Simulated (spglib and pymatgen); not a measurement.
# Li(Co$_{3}$P$_{2}$)$_{2}$ in P-6m2

Space group P-6m2 (No. 187); a = b = 6.4802 Å, c = 3.3120 Å, α = β = 90.00°, γ = 120.00°

| atom | site | symmetry | x | y | z |
|---|---|---|---|---|---|
| Li | 1a | -6m2 | 0.0000 | 0.0000 | 0.0000 |
| Co | 3k | mm2 | 0.2005 | 0.4010 | 0.5000 |
| Co | 3j | mm2 | 0.5359 | 0.0717 | 0.0000 |
| P | 3k | mm2 | 0.3639 | 0.1820 | 0.5000 |
| P | 1c | -6m2 | 0.3333 | 0.6667 | 0.0000 |

Task: Do the factor-group analysis of the Γ-point phonons.

Result: Point group -6m2, 11 atoms in the primitive cell, 33 modes. Γ = 3A1' + 3A2' + 8E' + 5A2'' + 3E''. Acoustic: E' + A2''. IR active: 7E' + 4A2''. Raman active: 3A1' + 7E' + 3E''. Silent: 3A2'. (Labels as in phonopy's character tables, standard setting.)

Task: Which tensor components does the point group allow?

Result: 
| Quantity | Result |
|---|---|
| Point group | -6m2 |
| Centre of inversion | no |
| Chiral (Sohncke) group | no |
| Spontaneous polarisation | forbidden |
| Dielectric tensor | 2 independent; non-zero ε11, ε22, ε33 |
| Piezoelectric tensor | 1 independent; non-zero d16, d21, d22 |
| Elastic tensor | 5 independent; non-zero C11, C12, C13, C22, C23, C33, C44, C55, C66 |

(Cartesian frame: a along x, b in the xy plane; Voigt indices.)

The structure is the DFT-relaxed one (GGA, GGA+U or r2SCAN) of Materials Project entry mp-8864. Analysis: spglib and pymatgen, 0.01 Å.
